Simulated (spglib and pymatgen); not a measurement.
Space group Fm-3m (No. 225); a = b = c = 8.7571 Å, α = β = γ = 90.00°

```csv
atom,site,symmetry,x,y,z
K,4b,m-3m,0.5000,0.5000,0.5000
Rb,8c,-43m,0.2500,0.2500,0.2500
Ga,4a,m-3m,0.0000,0.0000,0.0000
F,24e,4m.m,0.0000,0.0000,0.2166
```

### Question
Treat the ions as point charges K +1, Rb +1, Ga +3, F -1: what are the Madelung potentials and the lattice sum per formula unit?

### Answer
Ewald energy -96.16 eV per KRb2GaF6 (-9278 kJ/mol). Potentials: K (4b) -11.18 V, Rb (8c) -8.76 V, Ga (4a) -31.06 V, F (24e) 11.74 V (zero of potential: the cell average). This is the point-charge term alone, without repulsion, polarisation or covalency.

The structure is the DFT-relaxed one (GGA, GGA+U or r2SCAN) of Materials Project entry mp-13190. By spglib and pymatgen, symprec 0.01 Å.
